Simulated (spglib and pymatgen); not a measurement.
Space group R-3m, hexagonal axes (No. 166); a = b = 3.9433 Å, c = 21.8921 Å, α = β = 90.00°, γ = 120.00°

```csv
atom,site,symmetry,x,y,z
K,3a,-3m,0.0000,0.0000,0.0000
Lu,3b,-3m,0.0000,0.0000,0.5000
S,6c,3m,0.0000,0.0000,0.2330
```

Task: Describe the stacking of atomic layers parallel to (012) and the surface mesh of an ideal cut.

Result: Surface mesh 3.943 Å × 7.644 Å, angle 90.0°, area 30.14 Å². The stacking repeats (up to a lateral shift) every 3.260 Å. Layers (atoms within 0.1 Å grouped), per mesh:

```csv
layer,height (Å),atoms,gap to next (Å)
1,0.00,S,0.22
2,0.22,S,1.52
3,1.74,Lu K,1.52
```

Coordinates from mp-1007636 of the Materials Project (computed, not measured). (spglib and pymatgen; tolerance 0.01 Å.)
